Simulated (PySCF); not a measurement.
Gas-phase reaction: 3 GaNH2 + 2 C3H6 (cyclic) + 3 H2 = 3 Ga(CH3)2NH2

Computed with PySCF and rigid-rotor harmonic-oscillator thermochemistry at 1 bar. † marks an energy on the PBE0/def2-TZVP geometry and frequencies; other levels use their own. CCSD(T) freezes the core. 6-31G* has spherical d functions here. All species are closed-shell singlets. B3LYP is the form with VWN-RPA correlation. Ga: all electrons, no relativistic terms. GaNH2, Ga(CH3)2NH2: computed as isolated molecules; such fragments, hydroxides, amides, oligomers or adducts are transient or little studied in the gas. CCSD(T) isn't extrapolated to the basis-set limit.

| level | ΔH°(298 K), kJ |
|---|---|
| B3LYP/6-31G* | -452 |
| CCSD(T)/def2-SVP† | ? |
| PBE/def2-SVP | ? |
| PBE0/def2-SVP† | -569 |
| PBE0/def2-TZVP | -557 |
| r2SCAN/def2-TZVP† | ? |
| LDA/def2-TZVP† | -645 |

Question: Some entries are withheld; supply them.

Answer: 
- CCSD(T)/def2-SVP†, ΔH°(298 K), kJ: -543
- PBE/def2-SVP, ΔH°(298 K), kJ: -514
- r2SCAN/def2-TZVP†, ΔH°(298 K), kJ: -586
